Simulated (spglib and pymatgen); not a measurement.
# ScCoSn structure problem

```cif
data_Co4Sc4Sn4
_chemical_formula_sum 'Sc4 Co4 Sn4'
_space_group_name_H-M_alt 'Pnma'
_space_group_IT_number 62
_space_group_name_Hall '-P 2ac 2n'
_cell_length_a 6.87117
_cell_length_b 4.43031
_cell_length_c 7.37288
_cell_angle_alpha 90.000
_cell_angle_beta 90.000
_cell_angle_gamma 90.000
loop_
_atom_site_label
_atom_site_type_symbol
_atom_site_symmetry_multiplicity
_atom_site_Wyckoff_symbol
_atom_site_fract_x
_atom_site_fract_y
_atom_site_fract_z
_atom_site_occupancy
Sc1 Sc 4 c 0.01585 0.75000 0.22688 1
Co1 Co 4 c 0.15541 0.25000 0.43439 1
Sn1 Sn 4 c 0.27287 0.25000 0.09818 1
```

Q: Which lines does a powder of this crystal give with Mo Kα radiation (λ = 0.71073 Å)?

A: Simulated powder pattern, Mo Kα, λ = 0.71073 Å (kinematic, ideal powder, no thermal factors, no anomalous dispersion; the 30 strongest lines at most, above 1 %, up to 2θ = 45°):

```
2θ (°)  d (Å)  I/Imax (%)    hkl
------  -----  ----------  -----
8.11    5.027          29  (101)
10.74   3.797          22  (011)
11.87   3.436          32  (200)
12.28   3.324          31  (111)
12.56   3.248          36  (102)
15.59   2.620          22  (112)
16.04   2.548          99  (211)
16.26   2.513          31  (202)
18.46   2.215          61  (020)
18.70   2.187          24  (301)
19.04   2.149         100  (013)
19.95   2.051         8.7  (113)
20.88   1.961          36  (311)
21.05   1.945          19  (302)
22.01   1.862          13  (220)
22.39   1.830          16  (122)
22.49   1.822          24  (213)
23.02   1.781          16  (312)
24.69   1.662          18  (222)
25.28   1.624          15  (204)
26.40   1.556          17  (321)
28.14   1.462          16  (322)
30.05   1.371          11  (115)
30.16   1.366          14  (314)
30.71   1.342         8.7  (413)
30.89   1.334          14  (231)
31.48   1.310          15  (224)
31.92   1.292          14  (511)
32.61   1.266          19  (033)
37.23   1.113         9.7  (522)
```

The structure is the DFT-relaxed one (GGA, GGA+U or r2SCAN) of Materials Project entry mp-1102101. By spglib and pymatgen, symprec 0.01 Å.
